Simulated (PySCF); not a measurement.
Gas-phase reaction: BF3 + H2 + O2 → BF(OH)2 + F2

Computed with PySCF and rigid-rotor harmonic-oscillator thermochemistry at 1 bar. † marks an energy on the PBE0/def2-TZVP geometry and frequencies; other levels use their own. MP2 and CCSD(T) freeze the core. Open shells (unrestricted): O2 (multiplicity 3); the rest are closed-shell singlets. BF(OH)2: computed as isolated molecules; such fragments, hydroxides, amides, oligomers or adducts are transient or little studied in the gas. MP2 isn't extrapolated to the basis-set limit. CCSD(T) isn't extrapolated to the basis-set limit.

CCSD(T)/def2-SVP† gives ΔH°(298 K) = 118 kJ.

What do r2SCAN/def2-TZVP†, PBE0/def2-TZVP, MP2/def2-SVP† give?

r2SCAN/def2-TZVP†: 127 kJ; PBE0/def2-TZVP: 114 kJ; MP2/def2-SVP†: 132 kJ. For scale, ΔH°(298 K) is 118 kJ at this level, 100 kJ at ωB97M-V/def2-TZVP†, and runs from -275 to 227 kJ over the 20 levels computed.
